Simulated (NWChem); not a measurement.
Molecule: CHClFNOSi; SMILES C(#N)O[Si@H](Cl)F

```xyz
7

N      0.2667    -3.2750    -0.1125
C      0.3708    -2.1352     0.0781
O      0.5179    -0.8810     0.3051
Si    -0.3608     0.3954    -0.3689
F     -1.7667     0.4564     0.3956
Cl     0.7174     2.0529     0.0365
H     -0.5740     0.1534    -1.8027
```
Atoms are numbered in this order, from 1.

Program: NWChem. Pople sets run with spherical d functions. STO-3G and 3-21G are far too small for this property and stand as cheap habits. Geometry: optimised at PBE0/def2-SVP. B3LYP is NWChem's, with the RPA form of VWN correlation. Field at 589 nm.

**Question.** Order these runs by computing time, cheapest first, and give rough ratios: B3LYP/STO-3G; B3LYP/def2-SVP; B3LYP/aug-cc-pVDZ.

**Answer.** B3LYP/STO-3G (1), B3LYP/def2-SVP (7), B3LYP/aug-cc-pVDZ (60). Ratios are rough, from one shared machine; the cheapest took around 29 core-seconds (rough). What differs between the cheapest and the dearest: isotropic polarisability (bohr³) 25.0 → 58.6; anisotropy (bohr³) 30.0 → 33.1.
